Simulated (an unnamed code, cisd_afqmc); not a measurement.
System: BNH, charge 1, singlet. A triplet may lie lower; no result for it is given here. BNH+ (parent SMILES [B]=N, singlet).
B3LYP-D3(BJ)/def2-TZVP minimum from the unnamed code:
```
N
B 1 1.1994
H 1 1.0104 2 180.00
```
Charge +1, spin multiplicity 1.

Total energies in cc-pVTZ, 8 correlated electrons, 2 frozen orbitals. Radicals and triplets start from unrestricted determinants; spin-orbit coupling is neglected. Correlated methods leave the cores frozen. No relativity. AFQMC is phaseless with a CISD trial state; ± is one standard error, without the phaseless bias. Outlying blocks are dropped, and bars are widened where a walk drifts. Over all cases where full CI ran beside it in this data, AFQMC minus full CI had a median of +0.1 mEh and passed +0.4 mEh in a tenth of the cases. The restricted determinant of HBN+ (parent SMILES [B]=N, singlet) is unstable towards broken spin symmetry in at least one set run. The spin of HBN+ (parent SMILES [B]=N, singlet) was assumed, and the state is the lowest solution found for it.

```json
[
 {"method": "HF", "program": "unnamed code", "energy (Eh)": "-79.24607", "minus CCSDT(Q) (mEh)": "293.16"},
 {"method": "MP2", "program": "unnamed code", "energy (Eh)": "-79.51978", "minus CCSDT(Q) (mEh)": "19.45"},
 {"method": "CCSD", "program": "unnamed code", "energy (Eh)": "-79.52385", "minus CCSDT(Q) (mEh)": "15.38"},
 {"method": "CCSD(T)", "program": "unnamed code", "energy (Eh)": "-79.53786", "minus CCSDT(Q) (mEh)": "1.36"},
 {"method": "CCSDT(Q)", "program": "unnamed code", "energy (Eh)": "-79.53922", "minus CCSDT(Q) (mEh)": "0.00"},
 {"method": "AFQMC/CISD", "program": "cisd_afqmc", "energy (Eh)": "-79.5391 ± 0.0004", "minus CCSDT(Q) (mEh)": "0.2 ± 0.4"}
]
```

Rough core times of the unnamed code's runs on a shared machine: CCSD(T) under 20 s, CCSDT(Q) 20 s.
